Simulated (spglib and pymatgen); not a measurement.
Space group I4mm (No. 107); a = 4.128 Å, b = 4.128 Å, c = 9.985 Å, α = 90.00°, β = 90.00°, γ = 90.00°

```csv
atom,site,symmetry,x,y,z
Ce,2a,4mm,0.0000,0.0000,0.0019
Si,2a,4mm,0.0000,0.0000,0.6249
Cu,4b,2mm.,0.0000,0.5000,0.2457
Ge,2a,4mm,0.0000,0.0000,0.3819
```

### Question
What layers does a cut along (101) meet, and what is the surface unit cell?

### Answer
Surface mesh 4.128 Å × 5.784 Å, angle 110.9°, area 22.30 Å². The stacking repeats (up to a lateral shift) every 3.815 Å. Layers (atoms within 0.1 Å grouped), per mesh:

```csv
layer,height (Å),atoms,gap to next (Å)
1,0.00,Ce,0.93
2,0.93,Cu,0.52
3,1.45,Ge,0.93
4,2.38,Si,0.46
5,2.84,Cu,0.98
```

The structure is the DFT-relaxed one (GGA, GGA+U or r2SCAN) of Materials Project entry mp-1226656. (spglib and pymatgen; tolerance 0.01 Å.)
